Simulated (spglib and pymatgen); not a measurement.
```cif
data_Pb8S16Si4
_chemical_formula_sum 'Si4 Pb8 S16'
_space_group_name_H-M_alt 'P21/c'
_space_group_IT_number 14
_space_group_name_Hall '-P 2ybc'
_cell_length_a 6.63661
_cell_length_b 6.83316
_cell_length_c 16.84514
_cell_angle_alpha 90.000
_cell_angle_beta 108.507
_cell_angle_gamma 90.000
loop_
_space_group_symop_operation_xyz
  'x, y, z'
  '-x, -y, -z'
  '-x, y+1/2, -z+1/2'
  'x, -y+1/2, z+1/2'
loop_
_atom_site_label
_atom_site_type_symbol
_atom_site_symmetry_multiplicity
_atom_site_Wyckoff_symbol
_atom_site_fract_x
_atom_site_fract_y
_atom_site_fract_z
_atom_site_occupancy
Si1 Si 4 e 0.78872 0.24288 0.10193 1
Pb1 Pb 4 e 0.24229 0.29371 0.02113 1
Pb2 Pb 4 e 0.26442 0.32814 0.28952 1
S1 S 4 e 0.01620 0.49157 0.37595 1
S2 S 4 e 0.38121 0.72160 0.02759 1
S3 S 4 e 0.57937 0.21647 0.17472 1
S4 S 4 e 0.00703 0.98966 0.36078 1
```

Problem. Decompose the zone-centre vibrations into irreducible representations and say which are IR or Raman active.

Solution. Point group 2/m, 28 atoms in the primitive cell, 84 modes. Γ = 21Ag + 21Bg + 21Au + 21Bu. Acoustic: Au + 2Bu. IR active: 20Au + 19Bu. Raman active: 21Ag + 21Bg. Silent: none. (Labels as in phonopy's character tables, standard setting.)

Coordinates from mp-504564 of the Materials Project (computed, not measured). Worked out with spglib and pymatgen to 0.01 Å.
